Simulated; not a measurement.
One start relaxed at several levels (unnamed code in def2-TZVP; correlated levels with the program's default frozen cores; the program runs unrestricted): [AlF]+, multiplicity 2.

```xyz
2

Al    -0.4587    -0.3666    -0.6107
F      0.4587     0.3666     0.6107
```
Charge +1, spin multiplicity 2.

CCSD(T) started from a stationary point reached with PBE0/def2-TZVP. Bonds are judged by distance (1.2 times the sum of covalent radii, 1.32 for bridging hydrogen, 1.5 where pieces are held stiffly; atoms across a flat four-ring of two O, N, S or halogen bridges, and doubly bridged s-block atoms, are not joined).

The multiplicity alone is fixed; the levels may sit in different spatial states.

```json
[
 {"level": "PBE", "first stationary point": "minimum", "lowering from it (kcal/mol)": "0.0", "final structure": "same bonds", "point group": "C∞v", "Al–F bonds (Å)": "1.623", "lowest mode (cm⁻¹)": "886", "rough cost (core-s, shared machine)": "10"},
 {"level": "r2SCAN", "first stationary point": "minimum", "lowering from it (kcal/mol)": "0.0", "final structure": "same bonds", "point group": "C∞v", "Al–F bonds (Å)": "1.604", "lowest mode (cm⁻¹)": "936", "rough cost (core-s, shared machine)": "20"},
 {"level": "B3LYP (VWN5)", "first stationary point": "minimum", "lowering from it (kcal/mol)": "0.0", "final structure": "same bonds", "point group": "C∞v", "Al–F bonds (Å)": "1.609", "lowest mode (cm⁻¹)": "920", "rough cost (core-s, shared machine)": "10"},
 {"level": "PBE0", "first stationary point": "minimum", "lowering from it (kcal/mol)": "0.0", "final structure": "same bonds", "point group": "C∞v", "Al–F bonds (Å)": "1.601", "lowest mode (cm⁻¹)": "940", "rough cost (core-s, shared machine)": "10"},
 {"level": "CCSD(T)", "first stationary point": "minimum", "lowering from it (kcal/mol)": "0.0", "final structure": "same bonds", "point group": "C∞v", "Al–F bonds (Å)": "1.603", "lowest mode (cm⁻¹)": "951", "rough cost (core-s, shared machine)": "90 (from a pre-relaxed start)"}
]
```

No other multiplicity that converged ends lower.
PBE, r2SCAN, B3LYP (VWN5), PBE0: At the end point <S²> = 0.75.
CCSD(T): At the end point <S²> of the reference = 0.75.
